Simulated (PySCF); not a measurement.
Gas-phase reaction: H3SiNH2 + 2 Si2H5 ⇌ trisilylamine + Si2H6

Method: PySCF energies plus ideal-gas RRHO corrections (1 bar). † marks an energy on the PBE0/def2-TZVP geometry and frequencies; other levels use their own. 6-31G* has spherical d functions here. Open shells (unrestricted): Si2H5 (multiplicity 2); the rest are closed-shell singlets. B3LYP is the form with VWN-RPA correlation. H3SiNH2, Si2H5: computed as isolated molecules; such fragments, hydroxides, amides, oligomers or adducts are transient or little studied in the gas.

| level | ΔH°(298 K), kJ |
|---|---|
| B3LYP/6-31G* | -371 |
| PBE/def2-SVP | ? |
| PBE/def2-TZVP† | ? |
| PBE0/def2-SVP† | -361 |
| r2SCAN/def2-TZVP† | -377 |
| ωB97M-V/def2-TZVP† | ? |

Q: What belongs in the gaps?

A: 
- PBE/def2-SVP, ΔH°(298 K), kJ: -352
- PBE/def2-TZVP†, ΔH°(298 K), kJ: -355
- ωB97M-V/def2-TZVP†, ΔH°(298 K), kJ: -426
